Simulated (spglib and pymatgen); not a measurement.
Total pair distribution g(r) of the ideal crystal, all pairs weighted alike, broadened by a Gaussian of σ = 0.08 Å:

```
r (Å) | g(r)
      2.5 |  0.00
      2.6 | # 0.06
      2.7 | ####### 0.76
      2.8 | ######################### 2.54
      2.9 | ######################## 2.50
      3.0 | ########################## 2.67
      3.1 | ############################## 3.10
      3.2 | ################### 2.01
      3.3 | ####################### 2.35
      3.4 | ########################## 2.68
      3.5 | ######### 0.96
      3.6 | # 0.08
      3.7 |  0.00
      3.8 | # 0.06
      3.9 | ####### 0.73
      4.0 | ################## 1.83
      4.1 | ######### 0.97
      4.2 | # 0.12
      4.3 | ## 0.16
      4.4 | #### 0.42
      4.5 | #### 0.43
      4.6 | ## 0.20
      4.7 | #### 0.44
      4.8 | ################ 1.70
      4.9 | ###################### 2.30
      5.0 | ################ 1.61
      5.1 | ####### 0.74
      5.2 | ##### 0.47
      5.3 | ###### 0.59
      5.4 | ####### 0.74
      5.5 | ########### 1.13
      5.6 | ############# 1.37
      5.7 | ############## 1.43
      5.8 | ######## 0.86
      5.9 | ###### 0.64
      6.0 | ############ 1.25
```

### Question
Which structure gives this pair distribution?
(A) YbBPd3, Pm-3m (No. 221), a = b = c = 4.2819 Å, α = β = γ = 90.00°
(B) YbIn2Pd, Cmcm (No. 63), a = 4.4862 Å, b = 10.2507 Å, c = 7.9584 Å, α = β = γ = 90.00°
(C) YbSn2Pd, Cmcm (No. 63), a = 4.4416 Å, b = 11.1080 Å, c = 7.5575 Å, α = β = γ = 90.00°
(D) YbInPd, P-62m (No. 189), a = b = 7.6236 Å, c = 4.0196 Å, α = β = 90.00°, γ = 120.00°

### Answer
D, YbInPd, P-62m (No. 189), a = b = 7.6236 Å, c = 4.0196 Å, α = β = 90.00°, γ = 120.00°

Other candidates: YbIn2Pd, DFT-relaxed, Materials Project mp-20240; YbBPd3, DFT-relaxed, Materials Project mp-10135; YbSn2Pd, DFT-relaxed, Materials Project mp-16641.

The structure is the DFT-relaxed one (GGA, GGA+U or r2SCAN) of Materials Project entry mp-21499. Analysis: spglib and pymatgen, 0.01 Å.
